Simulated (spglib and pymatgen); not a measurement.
# Rh$_{2}$O$_{3}$: one structure

Rh₂O₃: orthorhombic, a = 5.1638 Å, b = 5.4519 Å, c = 14.7582 Å, α = 90.00°, β = 90.00°, γ = 90.00°.

Q: Give the spacings of the planes (230) and (-1 1 2) and the angle between them.

A: d(230) = 1.486 Å, d(-1 1 2) = 3.342 Å, angle between normals 82.6°; both lie in the zone [6 -4 5].

Q: Give the spacings of the planes (203) and (3 2 -2) and the angle between them.

A: d(203) = 2.286 Å, d(3 2 -2) = 1.428 Å, angle between normals 49.9°; both lie in the zone [-6 13 4].

Q: Give the spacings of the planes (3 -2 3) and (1 3 -1) and the angle between them.

A: d(3 -2 3) = 1.396 Å, d(1 3 -1) = 1.703 Å, angle between normals 104.2°; both lie in the zone [-7 6 11].

Coordinates from mp-613620 of the Materials Project (computed, not measured). (spglib and pymatgen; tolerance 0.01 Å.)
